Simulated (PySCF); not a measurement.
Gas-phase reaction: 2 GaNH2 → 2 GaH + 2 H + N2

Method: PySCF energies (xtb for GFN2) plus ideal-gas RRHO corrections (1 bar). † marks an energy on the PBE0/def2-TZVP geometry and frequencies; other levels use their own. CCSD(T) freezes the core. Open shells (unrestricted): H (multiplicity 2); the rest are closed-shell singlets. GFN2 has no spin-polarisation term. B3LYP is the form with VWN-RPA correlation. Ga: all electrons, no relativistic terms. GaNH2, GaH: computed as isolated molecules; such fragments, hydroxides, amides, oligomers or adducts are transient or little studied in the gas. CCSD(T) isn't extrapolated to the basis-set limit; its ΔH°(298 K) is 594.4 kJ in def2-SVP and 657.6 kJ in def2-TZVPP. The harmonic model lacks anharmonicity and excited electronic states, which grow with temperature; levels with a mode under 35 cm⁻¹ are left out.

ΔH° and ΔS° at 298 K: B3LYP/def2-TZVP† 663 kJ, 318 J/K; BLYP/def2-TZVP† 642 kJ, 318 J/K; CCSD(T)/def2-TZVPP† 658 kJ, 318 J/K; GFN2-xTB 923 kJ, 320 J/K.

With the heat capacities included, give log10 K (1 bar) at 600, 800, 1000, 1400, 1800 K from B3LYP/def2-TZVP†, BLYP/def2-TZVP†, CCSD(T)/def2-TZVPP†, GFN2-xTB.


```csv
T (K),B3LYP/def2-TZVP†,BLYP/def2-TZVP†,CCSD(T)/def2-TZVPP†,GFN2-xTB
600,-40.9,-39.0,-40.4,-63.3
800,-26.3,-24.9,-25.9,-43.0
1000,-17.5,-16.3,-17.2,-30.8
1400,-7.4,-6.6,-7.2,-16.8
1800,-1.7,-1.1,-1.6,-9.0
```
